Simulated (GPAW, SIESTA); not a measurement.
A GPAW input for a self-consistent single point of SrHI (P1, 6 atoms in the cell) (DFT LDA (Perdew-Wang 92), plane waves, GPAW PAW datasets LDA (gpaw-data 1.0.1)):

```python
from ase import Atoms
from ase.units import GPa
from gpaw import GPAW, PW, FermiDirac

atoms = Atoms(['Sr', 'Sr', 'H', 'H', 'I', 'I'],
              cell=[[4.289570, 0.000000, 0.000000],
                    [0.000000, 4.289570, 0.000000],
                    [0.000000, 0.000000, 9.097810]],
              scaled_positions=[[-0.004874, 0.496684, 0.141686],
                                [0.499120, -0.000089, 0.854158],
                                [0.509181, 0.498416, 0.000641],
                                [-0.004161, 0.002353, 0.001084],
                                [-0.000362, 0.500688, 0.685053],
                                [0.501096, 0.001948, 0.317378]],
              pbc=True)

calc = GPAW(mode=PW(850),
            xc='LDA',
            kpts={'size': (4, 4, 2), 'gamma': True},
            occupations=FermiDirac(0.0),
            nbands=-6,
            convergence={'density': 1e-05, 'energy': 1e-05, 'bands': -4},
            symmetry={'symmorphic': False, 'tolerance': 0.0005},
            maxiter=150)

atoms.calc = calc

energy = atoms.get_potential_energy()
print('Energy (eV):', round(energy, 6))
forces = atoms.get_forces()
print('Forces (eV/Ang):')
print(forces.round(5))
stress = atoms.get_stress()
print('Stress (GPa, Voigt):', (stress / GPa).round(4))
```

Problem. Translate this input to SIESTA.

Solution. One input that does it (others would too):

```
# files in the folder: Sr.psml H.psml I.psml (PseudoDojo LDA standard)
SystemName  SrHI
SystemLabel srhi

NumberOfAtoms                6
NumberOfSpecies              3
%block ChemicalSpeciesLabel
  1 38 Sr
  2 1 H
  3 53 I
%endblock ChemicalSpeciesLabel
LatticeConstant              1.0 Ang
%block LatticeVectors
     4.289570000    0.000000000    0.000000000
     0.000000000    4.289570000    0.000000000
     0.000000000    0.000000000    9.097810000
%endblock LatticeVectors
AtomicCoordinatesFormat      Bohr
%block AtomicCoordinatesAndAtomicSpecies
    -0.039509192    4.026176377    2.435918027  1
     4.045922867   -0.000721444   14.684999720  1
     4.127478465    4.040216164    0.011020309  2
    -0.033729534    0.019073683    0.018636528  2
    -0.002934413    4.058633252   11.777684121  3
     4.061940545    0.015790707    5.456479763  3
%endblock AtomicCoordinatesAndAtomicSpecies

XC.functional                LDA
XC.authors                   PW92
PAO.BasisSize                DZP
PAO.EnergyShift              0.01 Ry
MeshCutoff                   350 Ry
%block kgrid.MonkhorstPack
    4   0   0  0.0
    0   4   0  0.0
    0   0   2  0.0
%endblock kgrid.MonkhorstPack
OccupationFunction           FD
ElectronicTemperature        10 K

MaxSCFIterations             150
SCF.Mixer.Method             Pulay
SCF.Mixer.Weight             0.25
SCF.Mixer.History            6
SCF.DM.Tolerance             1.0E-04
Diag.ParallelOverK           true
WriteForces                  true
```

Basis settings and potentials, where a program has them, do not carry over. This input uses DFT, LDA PW92, numerical atomic orbitals DZP, PseudoDojo LDA standard norm-conserving potentials (rewritten from UPF to PSML). LDA parametrisations can differ slightly between programs.

The starting cell comes from a database of computed structures (which also holds hypothetical and non-ambient phases and stackings), without a prior relaxation at this level. Its atoms were displaced at random from the sites of space group no. 129.
